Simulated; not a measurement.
**Relaxation of the atoms of VMo2S4 (P1, 7 atoms in the cell) at several settings**

```
CELL_PARAMETERS angstrom
      6.40113    -1.61349     0.00000
      6.40113     1.61349     0.00000
     -2.48865     0.00000     5.50591
ATOMIC_POSITIONS crystal
  V  0.98200 0.01532 0.99823
  Mo 0.25202 0.26270 0.31915
  Mo 0.74219 0.73770 0.67792
  S  0.91664 0.87652 0.56079
  S  0.12584 0.09426 0.43662
  S  0.63865 0.63133 0.97350
  S  0.34265 0.38219 0.03379
```
Moments meant for the start (each program seeds them in its own way; μB, in the order of the atoms V Mo Mo S S S S): 2.0 0.0 0.0 0.0 0.0 0.0 0.0.

Base: LDA (PW92), PAW files made with PBE. Its settings: basis.ecutwfc = 420 eV; kpoints.mp_grid.grid = 7 7 4; hamiltonian.xc = lda; hamiltonian.pseudopotentials = {kind: paw} (the program's default PAW files); magnetization.spin_polarized = true; scf.occupations.method = methfessel_paxton; scf.occupations.width = 0.136 eV. Starting volume 16.25 Å³ per atom.

Each line gives the change from the base single point and the result:

- atoms moved at random; relax: default → atoms; relax.f_tol: default → 0.03 eV/Å: pressure -9.21 GPa; largest force (vector length) 0.004 eV/Å; relaxation steps 4; free energy against the base single point -23.2 meV/atom.
- atoms moved at random; relax: default → atoms; relax.f_tol: default → 0.1 eV/Å: pressure -9.18 GPa; largest force (vector length) 0.082 eV/Å; relaxation steps 3; free energy against the base single point -23.1 meV/atom.
- relax: default → atoms: pressure -9.21 GPa; largest force (vector length) 0.007 eV/Å; relaxation steps 5; free energy against the base single point -23.2 meV/atom.

The starting cell comes from a database of computed structures (which also holds hypothetical and non-ambient phases and stackings), without a prior relaxation at this level. Its atoms were displaced at random from the sites of space group no. 12. With one magnetic atom in the cell only a parallel order is possible. In the base run, forces exceed 1 eV/Å. The program's pressure includes its estimate of the finite-basis (Pulay) stress.

Keys are those of the program.
